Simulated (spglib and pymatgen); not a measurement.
Space group R-3c, hexagonal axes (No. 167); a = 6.293 Å, b = 6.293 Å, c = 37.003 Å, α = 90.00°, β = 90.00°, γ = 120.00°

```tsv
atom	site	symmetry	x	y	z
K	12c	3.	0.0000	0.0000	0.1740
Ta	6b	-3.	0.0000	0.0000	0.0000
Ta	18e	.2	0.3652	0.3652	0.2500
O	36f	1	0.0380	0.2714	0.0316
O	12c	3.	0.0000	0.0000	0.0936
O	18e	.2	0.2452	0.2452	0.7500
```

Question: Which reflections appear in the electron diffraction pattern down [210]?

Answer: one of each Friedel pair, out to 0.58 1/Å (kinematic intensities, thin crystal, no double diffraction; above 0.5 % of the strongest):

```json
[
 {"hkl": "006", "g (1/Å)": "0.162", "d (Å)": "6.167", "I (%)": "15"},
 {"hkl": "0 0 12", "g (1/Å)": "0.324", "d (Å)": "3.084", "I (%)": "100"},
 {"hkl": "1 -2 3", "g (1/Å)": "0.328", "d (Å)": "3.049", "I (%)": "27"},
 {"hkl": "1 -2 -3", "g (1/Å)": "0.328", "d (Å)": "3.049", "I (%)": "27"},
 {"hkl": "1 -2 6", "g (1/Å)": "0.357", "d (Å)": "2.803", "I (%)": "34"},
 {"hkl": "1 -2 -6", "g (1/Å)": "0.357", "d (Å)": "2.803", "I (%)": "34"},
 {"hkl": "1 -2 9", "g (1/Å)": "0.400", "d (Å)": "2.499", "I (%)": "5.4"},
 {"hkl": "1 -2 -9", "g (1/Å)": "0.400", "d (Å)": "2.499", "I (%)": "5.4"},
 {"hkl": "1 -2 12", "g (1/Å)": "0.454", "d (Å)": "2.202", "I (%)": "1.5"},
 {"hkl": "1 -2 -12", "g (1/Å)": "0.454", "d (Å)": "2.202", "I (%)": "1.5"},
 {"hkl": "0 0 18", "g (1/Å)": "0.486", "d (Å)": "2.056", "I (%)": "27"},
 {"hkl": "1 -2 15", "g (1/Å)": "0.515", "d (Å)": "1.941", "I (%)": "10"},
 {"hkl": "1 -2 -15", "g (1/Å)": "0.515", "d (Å)": "1.941", "I (%)": "10"},
 {"hkl": "1 -2 18", "g (1/Å)": "0.581", "d (Å)": "1.721", "I (%)": "21"},
 {"hkl": "1 -2 -18", "g (1/Å)": "0.581", "d (Å)": "1.721", "I (%)": "21"}
]
```

Coordinates from mp-1195471 of the Materials Project (computed, not measured). Worked out with spglib and pymatgen to 0.01 Å.
